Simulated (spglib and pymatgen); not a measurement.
Simulated powder pattern, Cu Kα, λ = 1.54184 Å (kinematic, ideal powder, no thermal factors, no anomalous dispersion; the 14 strongest lines at most, above 1 %, up to 2θ = 90°):

```json
[
 {"2θ (°)": "13.11", "I/Imax (%)": "10"},
 {"2θ (°)": "22.81", "I/Imax (%)": "20"},
 {"2θ (°)": "23.45", "I/Imax (%)": "19"},
 {"2θ (°)": "32.94", "I/Imax (%)": "100"},
 {"2θ (°)": "35.17", "I/Imax (%)": "53"},
 {"2θ (°)": "35.60", "I/Imax (%)": "65"},
 {"2θ (°)": "40.07", "I/Imax (%)": "46"},
 {"2θ (°)": "42.70", "I/Imax (%)": "44"},
 {"2θ (°)": "46.94", "I/Imax (%)": "8.7"},
 {"2θ (°)": "47.95", "I/Imax (%)": "21"},
 {"2θ (°)": "60.84", "I/Imax (%)": "22"},
 {"2θ (°)": "64.21", "I/Imax (%)": "23"},
 {"2θ (°)": "65.04", "I/Imax (%)": "37"},
 {"2θ (°)": "83.74", "I/Imax (%)": "17"}
]
```

Problem. To which candidate does the pattern belong?
A) TlPPd5, P4/mmm (No. 123), a = b = 3.9713 Å, c = 7.0648 Å, α = β = γ = 90.00°
B) Y(SiPd)2, I4/mmm (No. 139), a = b = 4.1383 Å, c = 9.9233 Å, α = β = γ = 90.00°
C) CeYPd6, P4/mmm (No. 123), a = b = 4.1157 Å, c = 8.2188 Å, α = β = γ = 90.00°
D) YTlPd, P-62m (No. 189), a = b = 7.7955 Å, c = 3.7944 Å, α = β = 90.00°, γ = 120.00°

Solution. D, YTlPd, P-62m (No. 189), a = b = 7.7955 Å, c = 3.7944 Å, α = β = 90.00°, γ = 120.00°

Other candidates: CeYPd6, DFT-relaxed, Materials Project mp-1226462; Y(SiPd)2, DFT-relaxed, Materials Project mp-4822; TlPPd5, DFT-relaxed, Materials Project mp-1025348.

Structure: Materials Project mp-11547, relaxed with DFT. By spglib and pymatgen, symprec 0.01 Å.
